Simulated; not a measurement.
# 1T-ZnBrI bilayer (AA) in a perpendicular field, part 2 of 2

What dipole does a perpendicular field induce in the 1T-ZnBrI bilayer (AA), and does the gap follow? A positive field points along +c.

Plane-wave DFT, PBE-D3(BJ), built-in PAW (the session's first sound run).

So far. Step 15 (Response at this level): The induced dipole is that of a conductor 9.97 Å thick. Step 16 (Same geometry, cutoff 500 eV, functional r2SCAN): The dipole is 0.0173 e·Å.

## 17. Same geometry, cutoff 500 eV, functional r2SCAN (run 2)

input.yaml reads:

```yaml
crystal:
  lattice:
    - [3.9050221535, 0.0, 0.0]
    - [-1.9525110767, 3.3818483873, 0.0]
    - [0.0, 0.0, 27.5660327639]
  atoms:
    - { symbol: I, position: [0.6666666667, 0.3333333333, 0.3264887653] }
    - { symbol: Zn, position: [0.0, 0.0, 0.3869563519] }
    - { symbol: Br, position: [0.3333333333, 0.6666666667, 0.4391605768] }
    - { symbol: I, position: [0.6666666667, 0.3333333333, 0.5607398589] }
    - { symbol: Zn, position: [0.0, 0.0, 0.621083497] }
    - { symbol: Br, position: [0.3333333333, 0.6666666667, 0.6735112347] }
kpoints:
  mp_grid: { grid: [6, 6, 1] }
hamiltonian:
  xc: r2scan
scf:
  occupations: { method: fermi_dirac, width: 0.05 }
  convergence: { dr2_threshold: 1.0e-09 }
efield:
  axis: 3
  dipole_correction: true
  ramp_position: 0.9601
  ramp_width: 0.0729
  amplitude: -0.1
output:
  write_potential: true
  write_density: true
  volumetric_format: npy
```

Launch:

```bash
dft run input.yaml --threads 4 --pin off --max-ram 12288MiB --backend cpu --events-out ev --progress --plain --runs-dir out
```

It took 11 s on 4 threads of Intel Xeon Platinum 8488C (Sapphire Rapids), shared host; peak memory 1.4 GiB.

The dipole is -0.125 e·Å.

## 18. Response at this level

This step: plane-wave DFT, r2SCAN, built-in PAW; response to a field along the normal, atoms held.

The induced dipole is that of a conductor 9.76 Å thick.

## 19. Same geometry, cutoff 420 eV, functional HSE06

This step: plane-wave DFT, HSE06, built-in PAW.

The geometry is kept and the functional is HSE06; other changes against the main runs: SCF threshold 1.0e-10 → 1.0e-09 eV, k-mesh 18×18×1 → 6×6×1 and no dispersion term, which doesn't act on the electrons.

Edit input.yaml of step 17 so:

```diff
@@ -15,3 +15,3 @@
 hamiltonian:
-  xc: r2scan
+  xc: hse06
 scf:
@@ -24,3 +24,3 @@
   ramp_width: 0.0729
-  amplitude: -0.1
+  amplitude: 0.1
 output:
```

Wall time 52 s (4 threads); peak memory 5.7 GiB.

The dipole is 0.0178 e·Å.

## 20. Same geometry, cutoff 420 eV, functional HSE06 (run 2)

Edit input.yaml of step 19 so:

```diff
@@ -24,3 +24,3 @@
   ramp_width: 0.0729
-  amplitude: 0.1
+  amplitude: -0.1
 output:
```

Elapsed: 45 s, on 4 threads; peak memory 5.7 GiB.

The dipole is -0.124 e·Å.

## 21. The series together

Times are for 4 threads of Intel Xeon Platinum 8488C (Sapphire Rapids), shared host. The series side by side:

```tsv
no.	functional	field	dipole along the normal (e·Å)	time	memory (GiB)
1	lda	0.1 V/Å	0.02314	3.1 s	0.75
2	lda	-0.1 V/Å	-0.1235	3 s	0.75
3	pbe	0.1 V/Å	0.02129	3 s	0.77
4	pbe	-0.1 V/Å	-0.1243	3 s	0.76
5	r2scan	0.1 V/Å	0.01732	8.5 s	1.4
6	r2scan	-0.1 V/Å	-0.1251	11 s	1.4
7	hse06	0.1 V/Å	0.01780	52 s	5.7
8	hse06	-0.1 V/Å	-0.1237	45 s	5.7
```

## 22. Response at this level

This step: plane-wave DFT, HSE06, built-in PAW; response to a field along the normal, atoms held.

The induced dipole is that of a conductor 9.69 Å thick.

## 23. A changed input

This step: plane-wave DFT, PBE-D3(BJ), built-in PAW.

A run with a changed input: it repeats the earlier run at 0.05 V/Å with scf.mixing.preconditioner to ldos and basis.ecutwfc to 58.8 Ry.

input.yaml, the sections that differ from step 20:

```yaml
kpoints:
  mp_grid: { grid: [18, 18, 1] }
  band_path:
    path: [[0, 0, 0], [0.5, 0, 0], [0.33333333, 0.33333333, 0], [0, 0, 0]]
    npoints: 16
hamiltonian:
  xc: pbe
  dispersion: d3bj
scf:
  occupations: { method: fermi_dirac, width: 0.05 }
  convergence: { dr2_threshold: 1.0e-10 }
  mixing: { preconditioner: ldos }
efield:
  axis: 3
  dipole_correction: true
  ramp_position: 0.97
  ramp_width: 0.06
  amplitude: 0.05
basis:
  ecutwfc: "58.8 Ry"
# crystal, output: as in step 20
```

Elapsed: 60 s, on 4 threads; peak memory 2.4 GiB.

This step gave:

| Item | Value |
| --- | --- |
| dipole along the normal | -0.01515 e·Å |
| gap along the path | 1.743 eV |
| smallest direct gap along the path | 2.161 eV |
| gap, the smaller of path and mesh | 1.743 eV |

The electronic bands at the labelled points (eV, zero at the Fermi level of the run, which the smearing sets inside the gap):

```tsv
point	band 33	band 34	band 35	band 36	band 37	band 38	band 39	band 40
Γ	-1.27	-1.27	-0.88	-0.88	1.28	2.01	3.38	3.85
halfway	-2.45	-1.89	-1.63	-1.22	1.77	2.26	3.80	4.39
M	-2.34	-1.92	-1.91	-1.49	0.87	1.31	3.89	4.27
halfway	-2.50	-2.34	-2.01	-1.84	1.40	1.82	4.66	5.08
K	-2.77	-2.37	-2.18	-1.83	1.58	2.13	4.53	5.29
halfway	-2.44	-2.17	-1.80	-1.61	1.97	2.39	4.35	4.63
Γ	-1.27	-1.27	-0.88	-0.88	1.28	2.01	3.38	3.85
```

```tsv
quantity	this run	earlier run	difference
dipole along the normal (e·Å)	-0.01515	-0.01515	-1.8e-6
gap along the path (eV)	1.743	1.743	6.6e-4
smallest direct gap along the path (eV)	2.161	2.160	4.5e-4
```

Nothing in the table moves by 0.01 in its unit (for the dipole 0.5 % and 5e-5 e·Å). The run took 14 SCF cycles against 13.

On this path the gap is indirect, 1.74 eV, with the valence top at Γ and the conduction bottom at M. The least direct gap is 2.16 eV.

## 24. The same run with other settings

Another changed input: it repeats the earlier run at 0.05 V/Å with scf.lower_state_search to off, kpoints.mp_grid.shift to [0.5, 0.5, 0.0] and accuracy to low.

Edit input.yaml of step 23 so:

```diff
@@ -13,3 +13,3 @@
 kpoints:
-  mp_grid: { grid: [18, 18, 1] }
+  mp_grid: { grid: [18, 18, 1], shift: [0.5, 0.5, 0.0] }
   band_path:
@@ -23,3 +23,3 @@
   convergence: { dr2_threshold: 1.0e-10 }
-  mixing: { preconditioner: ldos }
+  lower_state_search: "off"
 efield:
@@ -34,3 +34,2 @@
   volumetric_format: npy
-basis:
-  ecutwfc: "58.8 Ry"
+accuracy: low
```

The job ended after 42 s (4 threads; peak memory 1.8 GiB).

```tsv
quantity	this run	earlier run	difference
dipole along the normal (e·Å)	-0.01515	-0.01515	-4.9e-7
gap along the path (eV)	1.743	1.743	0
smallest direct gap along the path (eV)	2.160	2.160	0
```

Nothing in the table moves by 0.01 in its unit (for the dipole 0.5 % and 5e-5 e·Å).

The change did no harm here.

## 25. Summary of results

```json
{"gap without field": "1.81 eV", "ionisation energy, upper face": "6.19 eV", "electron affinity, upper face": "4.39 eV", "step between the vacuum levels": "0.706 eV", "equivalent conductor thickness, atoms held": "9.98 Å", "equivalent conductor thickness, LDA": "10.0 Å", "equivalent conductor thickness, PBE": "9.97 Å", "equivalent conductor thickness, r2SCAN": "9.76 Å", "equivalent conductor thickness, HSE06": "9.69 Å"}
```

The induced dipole equals that of a perfect conductor 9.98 Å thick, while the outer atoms lie 9.57 Å apart; an out-of-plane ε follows only once a thickness t is chosen, by 1 − 1/ε = 9.98 Å / t. The two faces differ: the vacuum level above lies 0.71 eV higher than the one below. The gap goes from 1.81 eV to 1.42 eV at 0.3 V/Å. Across the functionals the thickness runs from 9.69 to 10.05 Å; those runs use a coarser k-mesh, so they are to be compared with each other. With the field reversed the gap is 1.87 eV at -0.05 V/Å. Semilocal functionals give gaps that are too small, and excitons are not included. Spin-orbit coupling is left out, which matters for the bands of elements this heavy.

[Logs are printed without paths, hosts, clocks, repeated set-up lines and the standing remarks that a program may print on its own settings, such as how far it seeks lower states.]

[Hosts, paths, dates, database ids (printed as entryN), source tags and the programs' standing remarks are cut or masked in the printed files.]

[Maps of the electrostatic potential energy from the program leave out the sawtooth potential of an applied field or a dipole correction, so their vacuum need not be flat; planar profiles and work functions include it.]
